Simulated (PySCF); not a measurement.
Gas-phase reaction: 4 GaNH2 ⇌ Ga2H6 + 4 N + 2 GaH

Computed with PySCF and rigid-rotor harmonic-oscillator thermochemistry at 1 bar. † marks an energy on the PBE0/def2-TZVP geometry and frequencies; other levels use their own. CCSD(T) freezes the core. Open shells (unrestricted): N (multiplicity 4); the rest are closed-shell singlets. Ga: all electrons, no relativistic terms. GaNH2, Ga2H6, GaH: computed as isolated molecules; such fragments, hydroxides, amides, oligomers or adducts are transient or little studied in the gas. CCSD(T) isn't extrapolated to the basis-set limit; its ΔH°(298 K) is 1819.2 kJ in def2-SVP and 1959.6 kJ in def2-TZVPP. The harmonic model lacks anharmonicity and excited electronic states, which grow with temperature; levels with a mode under 35 cm⁻¹ are left out.

| level | ΔE electronic, kJ | ΔH°(298 K), kJ | ΔS°(298 K), J/K | ΔG°(1800 K), kJ |
|---|---|---|---|---|
| CCSD(T)/def2-TZVPP† | 2059 | 1960 | 304 | 1351 |
| PBE/def2-SVP | 2354 | 2259 | 303 | 1653 |
| LDA/def2-TZVP† | 2656 | 2556 | 304 | 1947 |
| ωB97M-V/def2-TZVP† | 2218 | 2118 | 304 | 1510 |
| ωB97X-V/def2-TZVP† | 2193 | 2093 | 304 | 1485 |
ΔH° is lowest at CCSD(T)/def2-TZVPP† and highest at LDA/def2-TZVP†. No reference value is set beside these.
